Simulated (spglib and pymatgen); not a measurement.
# Ho2NiGe6: a form to analyse

Space group Amm2 (No. 38); a = 4.0549 Å, b = 3.9881 Å, c = 21.4365 Å, α = 90.00°, β = 90.00°, γ = 90.00°

```csv
atom,site,symmetry,x,y,z
Ho,2a,mm2,0.0000,0.0000,0.3388
Ho,2a,mm2,0.0000,0.0000,0.0026
Ni,2b,mm2,0.5000,0.5000,0.2815
Ge,2a,mm2,0.0000,0.0000,0.7244
Ge,2b,mm2,0.5000,0.5000,0.7236
Ge,2b,mm2,0.5000,0.5000,0.6062
Ge,2a,mm2,0.0000,0.0000,0.6076
Ge,2b,mm2,0.5000,0.5000,0.9643
Ge,2b,mm2,0.5000,0.5000,0.3889
```

### Question
List the strongest reflections for Cu Kα radiation (λ = 1.54184 Å).

### Answer
Simulated powder pattern, Cu Kα, λ = 1.54184 Å (kinematic, ideal powder, no thermal factors, no anomalous dispersion; the 30 strongest lines at most, above 1 %, up to 2θ = 90°):

```json
[
 {"2θ (°)": "8.25", "d (Å)": "10.718", "I/Imax (%)": "10", "hkl": "(002)"},
 {"2θ (°)": "16.54", "d (Å)": "5.359", "I/Imax (%)": "4.2", "hkl": "(004)"},
 {"2θ (°)": "25.58", "d (Å)": "3.482", "I/Imax (%)": "12", "hkl": "(013)"},
 {"2θ (°)": "27.59", "d (Å)": "3.234", "I/Imax (%)": "7.9", "hkl": "(104)"},
 {"2θ (°)": "33.43", "d (Å)": "2.681", "I/Imax (%)": "22", "hkl": "(106)"},
 {"2θ (°)": "33.44", "d (Å)": "2.680", "I/Imax (%)": "16", "hkl": "(008)"},
 {"2θ (°)": "33.93", "d (Å)": "2.642", "I/Imax (%)": "100", "hkl": "(113)"},
 {"2θ (°)": "37.01", "d (Å)": "2.429", "I/Imax (%)": "10", "hkl": "(017)"},
 {"2θ (°)": "37.97", "d (Å)": "2.370", "I/Imax (%)": "23", "hkl": "(115)"},
 {"2θ (°)": "40.34", "d (Å)": "2.236", "I/Imax (%)": "3.4", "hkl": "(108)"},
 {"2θ (°)": "43.43", "d (Å)": "2.084", "I/Imax (%)": "13", "hkl": "(117)"},
 {"2θ (°)": "44.30", "d (Å)": "2.045", "I/Imax (%)": "18", "hkl": "(019)"},
 {"2θ (°)": "44.70", "d (Å)": "2.027", "I/Imax (%)": "23", "hkl": "(200)"},
 {"2θ (°)": "45.49", "d (Å)": "1.994", "I/Imax (%)": "22", "hkl": "(020)"},
 {"2θ (°)": "48.01", "d (Å)": "1.895", "I/Imax (%)": "4.9", "hkl": "(1 0 10)"},
 {"2θ (°)": "52.21", "d (Å)": "1.752", "I/Imax (%)": "3.6", "hkl": "(213)"},
 {"2θ (°)": "56.27", "d (Å)": "1.635", "I/Imax (%)": "7.7", "hkl": "(1 0 12)"},
 {"2θ (°)": "56.96", "d (Å)": "1.617", "I/Imax (%)": "6.9", "hkl": "(208)"},
 {"2θ (°)": "57.32", "d (Å)": "1.607", "I/Imax (%)": "6.0", "hkl": "(1 1 11)"},
 {"2θ (°)": "57.61", "d (Å)": "1.600", "I/Imax (%)": "9.3", "hkl": "(126)"},
 {"2θ (°)": "57.62", "d (Å)": "1.600", "I/Imax (%)": "6.7", "hkl": "(028)"},
 {"2θ (°)": "59.38", "d (Å)": "1.556", "I/Imax (%)": "5.1", "hkl": "(217)"},
 {"2θ (°)": "64.75", "d (Å)": "1.440", "I/Imax (%)": "11", "hkl": "(219)"},
 {"2θ (°)": "65.68", "d (Å)": "1.422", "I/Imax (%)": "15", "hkl": "(220)"},
 {"2θ (°)": "68.28", "d (Å)": "1.374", "I/Imax (%)": "3.4", "hkl": "(1 2 10)"},
 {"2θ (°)": "74.28", "d (Å)": "1.277", "I/Imax (%)": "7.3", "hkl": "(1 1 15)"},
 {"2θ (°)": "75.15", "d (Å)": "1.264", "I/Imax (%)": "8.6", "hkl": "(1 2 12)+(306)"},
 {"2θ (°)": "75.44", "d (Å)": "1.260", "I/Imax (%)": "9.7", "hkl": "(313)"},
 {"2θ (°)": "75.74", "d (Å)": "1.256", "I/Imax (%)": "5.9", "hkl": "(228)"},
 {"2θ (°)": "76.60", "d (Å)": "1.244", "I/Imax (%)": "9.3", "hkl": "(133)"}
]
```

Structure: Materials Project mp-12987, relaxed with DFT. Worked out with spglib and pymatgen to 0.01 Å.
